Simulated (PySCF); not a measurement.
Gas-phase reaction: 2 GeHF₃ + Ge₃H₈ → 3 GeH₂F₂ + 2 GeH₂

Energies from PySCF, thermal terms from the rigid-rotor harmonic-oscillator model, ideal gas at 1 bar. † marks an energy on the PBE0/def2-TZVP geometry and frequencies; other levels use their own. 6-31G* has spherical d functions here. All species are closed-shell singlets. B3LYP is the form with VWN-RPA correlation. Ge: all electrons, no relativistic terms. GeHF₃, GeH₂F₂, GeH₂: computed as isolated molecules; such fragments, hydroxides, amides, oligomers or adducts are transient or little studied in the gas.

B3LYP/6-31G* gives ΔH°(298 K) = 353 kJ.

Q: What do PBE0/def2-SVP†, PBE0/def2-TZVP, LDA/def2-TZVP† give?

A: PBE0/def2-SVP†: 413 kJ; PBE0/def2-TZVP: 411 kJ; LDA/def2-TZVP†: 481 kJ. For scale, ΔH°(298 K) is 353 kJ at this level, 383 kJ at ωB97M-V/def2-TZVP†, and runs from 314 to 481 kJ over the 18 levels computed († marks an energy on the PBE0/def2-TZVP geometry).
